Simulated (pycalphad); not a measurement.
Phase fractions of Al-37.25Cu-4.559Mg (wt.%)

CALPHAD calculation (pycalphad, COST 507 light-alloy database (1999)), 1 atm. The data set is of 1999 and partly superseded. Amounts are mole fractions of atoms. Kinetics are ignored, which matters at the lower temperatures.

```json
[
 {"T (°C)": "552", "liquid": "1.000", "ALCU_THETA": "-", "fcc": "-", "SPHASE": "-"},
 {"T (°C)": "502", "liquid": "-", "ALCU_THETA": "0.428", "fcc": "0.361", "SPHASE": "0.210"},
 {"T (°C)": "452", "liquid": "-", "ALCU_THETA": "0.427", "fcc": "0.348", "SPHASE": "0.225"},
 {"T (°C)": "402", "liquid": "-", "ALCU_THETA": "0.423", "fcc": "0.342", "SPHASE": "0.235"},
 {"T (°C)": "352", "liquid": "-", "ALCU_THETA": "0.418", "fcc": "0.339", "SPHASE": "0.242"},
 {"T (°C)": "302", "liquid": "-", "ALCU_THETA": "0.415", "fcc": "0.338", "SPHASE": "0.247"},
 {"T (°C)": "252", "liquid": "-", "ALCU_THETA": "0.412", "fcc": "0.337", "SPHASE": "0.251"},
 {"T (°C)": "202", "liquid": "-", "ALCU_THETA": "0.410", "fcc": "0.337", "SPHASE": "0.253"},
 {"T (°C)": "152", "liquid": "-", "ALCU_THETA": "0.409", "fcc": "0.336", "SPHASE": "0.255"},
 {"T (°C)": "102", "liquid": "-", "ALCU_THETA": "0.408", "fcc": "0.336", "SPHASE": "0.256"}
]
```

Database names, with the compositions (at.%) that they take in these runs: ALCU_THETA: Al 67 Cu 32; SPHASE: Al 50 Cu 25 Mg 25.
